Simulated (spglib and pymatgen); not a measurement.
```
CELL_PARAMETERS angstrom
      7.10628     0.00000     0.00000
     -3.55314     6.15422     0.00000
      0.00000     0.00000     3.80689
ATOMIC_POSITIONS crystal
  Lu 0.59688 0.59688 0.00000
  Lu 0.00000 0.40312 0.00000
  Lu 0.40312 0.00000 0.00000
  Zn 0.25340 0.25340 0.50000
  Zn 0.00000 0.74660 0.50000
  Zn 0.74660 0.00000 0.50000
  Pd 0.00000 0.00000 0.00000
  Pd 0.66667 0.33333 0.50000
  Pd 0.33333 0.66667 0.50000
```

Q: Give the reciprocal lattice vectors (with 2π) and the volume of the Brillouin zone.

A: rows in 1/Å:
```
0.8842  0.5105  0.0000
0.0000  1.0210  0.0000
0.0000  0.0000  1.6505
```

Zone volume 1.490 Å⁻³.

Q: How many irreducible k-points remain of a Γ-centred 6×6×9 mesh, with time reversal?

A: 35 of 324.

The structure is the DFT-relaxed one (GGA, GGA+U or r2SCAN) of Materials Project entry mp-1087473. (spglib and pymatgen; tolerance 0.01 Å.)
